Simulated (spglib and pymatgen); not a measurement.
Space group Cmcm (No. 63); a = 5.7565 Å, b = 8.7708 Å, c = 7.1527 Å, α = β = γ = 90.00°

```json
[
 {"atom": "Cr", "site": "4c", "symmetry": "m2m", "x": "0.0000", "y": "0.3639", "z": "0.2500"},
 {"atom": "Hg", "site": "4a", "symmetry": "2/m..", "x": "0.0000", "y": "0.0000", "z": "0.0000"},
 {"atom": "O", "site": "8g", "symmetry": "..m", "x": "0.2399", "y": "0.4737", "z": "0.2500"},
 {"atom": "O", "site": "8f", "symmetry": "m..", "x": "0.0000", "y": "0.2591", "z": "0.0627"}
]
```

All Hg atoms are moved by 0.15 Å along [111], the rest is kept.

Give the symmetry of the changed crystal and its independent sites.

Triclinic, point group 1 (order 1, from 8), Pearson symbol aP12. Geometry alone; nothing is said of energy. Sites in one of the equivalent settings:

Space group P1 (No. 1); a = 5.246 Å, b = 5.246 Å, c = 7.153 Å, α = 90.00°, β = 90.00°, γ = 113.44°

```tsv
atom	site	symmetry	x	y	z
Cr	1a	1	0.6361	0.3639	0.7500
Cr	1a	1	0.3639	0.6361	0.2500
Hg	1a	1	0.9764	0.0000	0.4882
Hg	1a	1	0.9764	0.0000	0.9882
O	1a	1	0.2338	0.2864	0.2500
O	1a	1	0.7662	0.7136	0.7500
O	1a	1	0.2864	0.2338	0.7500
O	1a	1	0.7136	0.7662	0.2500
O	1a	1	0.2591	0.7409	0.0627
O	1a	1	0.7409	0.2591	0.9373
O	1a	1	0.7409	0.2591	0.5627
O	1a	1	0.2591	0.7409	0.4373
```

Coordinates from mp-19380 of the Materials Project (computed, not measured). Worked out with spglib and pymatgen to 0.01 Å.
